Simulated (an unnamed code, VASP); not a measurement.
# Cross-check of AsN between VASP and the unnamed code, part 2 of 2

One calculation is typed for both programs; each brings its own data sets. How far apart do they land? Of the first pair: The structure shown is the start of the unnamed-code relaxation below; VASP solves that cell, so the two are compared at the walk's first step.

VASP 6.6.1 and the unnamed code.

So far: The starting structure; the unnamed code: relaxation, PBE; VASP: single point, PBE, start cell, pair 1.

### 3. VASP: single point, PBE, start cell, pair 1 (continued)

Level of this step: PBE; plane waves and PAW (As, N) (VASP).

Numbers of over 12 decimals in the logs are rounded to 6 here.

Parts of OUTCAR (step 3):

```text
ion  position               nearest neighbor table
   1  0.667  0.667  0.353-   2 2.10   2 2.10   2 2.10
   2  1.000  0.000  0.312-   1 2.10   1 2.10   1 2.10

  LATTYP: Found a hexagonal cell.
 ALAT       =     3.1569339636
 C/A-ratio  =     8.1976003612

 Subroutine GETGRP returns: Found  6 space group operations
 (whereof  6 operations were pure point group operations)

The static configuration has the point symmetry C_3v.

 Found     14 irreducible k-points:

   k-points           NKPTS =     14   k-points in BZ     NKDIM =     14   number of bands    NBANDS=     11

   dimension x,y,z NGX =    24 NGY =   24 NGZ =  192
   dimension x,y,z NGXF=    48 NGYF=   48 NGZF=  384

   ENCUT  =  520.0 eV  38.22 Ry    6.18 a.u.   5.87  5.87 48.12*2*pi/ulx,y,z

   NELECT =      10.0000    total number of electrons

 k-points in reciprocal lattice and weights: Automatic mesh
   0.00000000  0.00000000  0.00000000       0.010
   0.10000000  0.00000000  0.00000000       0.060
   0.20000000  0.00000000  0.00000000       0.060
   0.30000000  0.00000000  0.00000000       0.060
   0.40000000 -0.00000000  0.00000000       0.060
   0.50000000  0.00000000  0.00000000       0.030
   0.20000000  0.10000000  0.00000000       0.060
   0.30000000  0.10000000  0.00000000       0.120
   0.40000000  0.10000000  0.00000000       0.120
[...]
-0.40000000  0.20000000  0.00000000       0.060
  -0.40000000  0.30000000  0.00000000       0.060

 dipolmoment           0.000000      0.000000     -0.107843 electrons x Angstroem

 average (electrostatic) potential at core
       1 -59.9549       2 -73.4734

 E-fermi :  -4.2879

 k-point     1 :       0.0000    0.0000    0.0000
  band No.  band energies     occupation
      1     -21.1321      2.00000
      2     -12.7492      2.00000
      3      -6.2483      2.00000
      4      -6.2483      2.00000
      5      -5.2995      2.00000
      6      -3.5707      0.00000
      7      -0.0586      0.00000
      8       0.1258      0.00000
      9       0.1258      0.00000
     10       0.7133      0.00000
    ...

 k-point     2 :       0.1000    0.0000    0.0000
  band No.  band energies     occupation
      1     -20.9833      2.00000
      2     -12.7350      2.00000
      3      -7.1187      2.00000
      4      -6.4355      2.00000
      5      -5.2253      2.00000
      6      -2.8719      0.00000
      7      -0.4214      0.00000
      8       0.1560      0.00000
      9       0.2573      0.00000
     10       0.9147      0.00000
    ...

 k-point     3 :       0.2000    0.0000    0.0000
  band No.  band energies     occupation
      1     -20.5500      2.00000
      2     -12.8290      2.00000
      3      -8.3845      2.00000
      4      -6.8719      2.00000
      5      -5.1529      2.00000
      6      -2.4229      0.00000
      7      -0.8868      0.00000
      8       0.4975      0.00000
      9       0.7722      0.00000
     10       1.5141      0.00000
    ...

  Total       -3.6354536     -3.6354535     -1.7341626      0.0000000      0.0000000      0.0000000
  in kB      -26.0768615    -26.0768607    -12.4390302      0.0000000      0.0000000      0.0000000
  external PRESSURE =     -21.5309175 kB  Pullay stress =       0.0000000 kB

  energy-cutoff  :      520.00
  volume of cell :      223.36
      direct lattice vectors                 reciprocal lattice vectors
     3.156934000  0.000000000  0.000000000     0.316763037 -0.182883227  0.000000000
     1.578467000  2.733985000  0.000000000     0.000000000  0.365766454  0.000000000
     0.000000000  0.000000000 25.879283000     0.000000000  0.000000000  0.038640947

 POSITION                                       TOTAL-FORCE (eV/Angst)
 -----------------------------------------------------------------------------------
      3.15693      1.82266      9.12664         0.000000      0.000000     -1.659323
      3.15693      0.00000      8.08699        -0.000000     -0.000000      1.659323
 -----------------------------------------------------------------------------------
    total drift:                                0.000000     -0.000278     -0.000014

  FREE ENERGIE OF THE ION-ELECTRON SYSTEM (eV)
  ---------------------------------------------------
  free  energy   TOTEN  =       -11.4422675290 eV

  energy  without entropy=      -11.4422675084  energy(sigma->0) =      -11.44226752

 vacuum level on the upper side and lower side of the slab         0.247         2.507

 total charge
# of ion       s       p       d       tot
------------------------------------------
    1        1.292   1.231   0.075   2.598
    2        1.320   2.181   0.000   3.501
--------------------------------------------------
tot          2.612   3.412   0.075   6.099

[... 3 further parts left out ...]
```

### 4. Differences

Known differences besides the potentials themselves: the unnamed code cuts the interaction across the vacuum, VASP repeats the sheet with a dipole correction (LDIPOL); the data sets hold 20 valence electrons in the unnamed code (on its default PAW (the set named soft_2) files) and 10 in VASP; the cutoff is 420 eV in the unnamed code and 520 eV in VASP. Total energies have different zeros and are not compared.

Forces (eV/Å; atoms numbered as in POSCAR):

| atom | unnamed code x, y, z | VASP x, y, z |
| --- | --- | --- |
| As1 | 0.000, 0.000, -1.713 | 0.000, 0.000, -1.659 |
| N2 | 0.000, 0.000, 1.713 | 0.000, 0.000, 1.659 |

The forces differ by 31 meV/Å r.m.s., which is 3.2 % of the r.m.s. force of 0.958 eV/Å (both taken over all components). Where the cell holds vacuum, a pressure given here is an average over it and none of the material.

### 5. Other set-ups

Further runs change the set-up of one program: the unnamed code's method, potentials or start, or VASP's data sets, cutoff or form of LDA. The table gives that difference for each run.

| run | r.m.s. force difference (meV/Å) |
| --- | --- |
| as above | 31 |
| VASP with the data sets As_d and N | 16 |

### 6. The unnamed code: relaxation, PBE

This run makes the geometry at which the two programs are then compared.

The structure compared here is the end of the unnamed-code relaxation.

This is the run of step 2 again, met here at its other cell.

### 7. VASP: single point, PBE, relaxed cell, pair 2

The same cell, functional, mesh and smearing now go to VASP, with its own data sets.

File INCAR:

```
SYSTEM = AsN
PREC = Accurate
ENCUT = 520
EDIFF = 1E-06
NELM = 120
ISMEAR = -1
SIGMA = 0.05
LREAL = .FALSE.
ALGO = Normal
GGA = PE
NBANDS = 11
LORBIT = 11
LWAVE = .FALSE.
LCHARG = .FALSE.
ISIF = 2
LDIPOL = .TRUE.
IDIPOL = 3
DIPOL = 0.5 0.5 0.333
LVHAR = .TRUE.
LASPH = .TRUE.
GGA_COMPAT = .FALSE.
EFERMI = MIDGAP
NELMDL = -8
```

File POSCAR:

```
AsN
1.0
    2.9658337853     -0.0000000027      0.0000000000
    1.4829168950      2.5684874001      0.0000000000
    0.0000000000      0.0000000000     25.8792834006
As N
1 1
Direct
    0.6666666667      0.6666666667      0.3509363105
    0.0000000000      0.0000000000      0.3142146886
```

File KPOINTS:

```
Automatic mesh
0
Gamma
10 10 1
0 0 0
```

PAW data sets: As and N (PBE family, release 64).

Started as:

```sh
mpirun -np 1 vasp_std
```

The log of the run:

```text
[... set-up lines as in an earlier step ...]
 entering main loop
       N       E                     dE             d eps       ncg     rms          rms(c)
DAV:   1     0.824290191048E+02    0.82429E+02   -0.32603E+03   308   0.617E+02
DAV:   2    -0.269470856444E+01   -0.85124E+02   -0.74197E+02   502   0.114E+02
DAV:   3    -0.131838933887E+02   -0.10489E+02   -0.10451E+02   426   0.607E+01
DAV:   4    -0.134134247604E+02   -0.22953E+00   -0.22926E+00   463   0.105E+01
[...]
DAV:  20    -0.117567666983E+02   -0.10474E-04   -0.67114E-07   385   0.280E-03    0.504E-04
DAV:  21    -0.117567725978E+02   -0.58995E-05   -0.23671E-07   388   0.164E-03    0.475E-04
DAV:  22    -0.117567733671E+02   -0.76928E-06   -0.22836E-08   389   0.717E-04
   1 F= -.11756773E+02 E0= -.11756773E+02  d E =-.929994E-09
```

From OUTCAR (step 7):

```text
  Total        0.1291244      0.1291244      0.0933382      0.0000000      0.0000000      0.0000000
  in kB        1.0494034      1.0494034      0.7585660      0.0000000      0.0000000      0.0000000
  external PRESSURE =       0.9524576 kB  Pullay stress =       0.0000000 kB

 POSITION                                       TOTAL-FORCE (eV/Angst)
 -----------------------------------------------------------------------------------
      2.96583      1.71232      9.08198        -0.000000      0.000000      0.112309
      0.00000      0.00000      8.13165         0.000000     -0.000000     -0.112309
 -----------------------------------------------------------------------------------
    total drift:                               -0.000000     -0.000000      0.000125

  FREE ENERGIE OF THE ION-ELECTRON SYSTEM (eV)
  ---------------------------------------------------
  free  energy   TOTEN  =       -11.7567733671 eV

  energy  without entropy=      -11.7567733661  energy(sigma->0) =      -11.75677337

[... 1 part as in an earlier step ...]

[... 2 further parts left out ...]
[key lines of the parts left out:]
E-fermi :  -4.0618
```

### 8. Comparison

What differs besides the data sets and the points named for the pairs above, as far as they apply: the data sets hold 20 valence electrons in the unnamed code (on its default PAW (the set named soft_2) files) and 10 in VASP. Total energies have different zeros and are not compared.

Both answers:

| quantity | unnamed code | VASP | difference |
| --- | --- | --- | --- |
| gap on the k mesh (eV) | 1.996 | 1.971 | +0.025 |

Forces (eV/Å; atoms numbered as in POSCAR):

| atom | unnamed code x, y, z | VASP x, y, z |
| --- | --- | --- |
| As1 | 0.000, 0.000, 0.000 | 0.000, 0.000, 0.112 |
| N2 | 0.000, 0.000, 0.000 | 0.000, 0.000, -0.112 |

The forces differ by 65 meV/Å r.m.s., where the r.m.s. force is 0.000 eV/Å in the unnamed code and 0.065 eV/Å in VASP: the atoms lie near their places of rest in the unnamed code, so a percentage would say little (all taken over all components). A gap on the mesh is an upper bound, since the band edges may lie between its points. Where the cell holds vacuum, a pressure given here is an average over it and none of the material.

### 9. What came out

* r.m.s. force difference (single point, PBE, start cell, pair 1): 3.2 % of the r.m.s. force
* r.m.s. force difference (single point, PBE, relaxed cell, pair 2): 65 meV/Å

The r.m.s. force difference is 65 meV/Å (single point, PBE, relaxed cell, pair 2), beyond the 12 meV/Å picked in this series as the mark of a large difference. The data sets hold unlike numbers of valence electrons (20 in the unnamed code and 10 in VASP), so part of the differences may come from the potentials. Single point, PBE, start cell, pair 1, VASP with the data sets As_d and N: r.m.s. force difference goes from 31 to 16 meV/Å. What causes the difference of the single point, PBE, relaxed cell, pair 2 pair stays open here. Such differences can come from data sets, numerical settings and the points named under the comparisons, not from the functional's error against experiment.

[Lines on the potential files, build, host, timing and source positions are cut from VASP's logs without a mark.]

[Logs are printed without paths, hosts, clocks, repeated set-up lines and the standing remarks that a program may print on its own settings, such as how far it seeks lower states.]

[Hosts, paths, dates, database ids (printed as entryN), source tags and the programs' standing remarks are cut or masked in the printed files.]

[VASP runs that did not converge can be left out without a line of their own.]
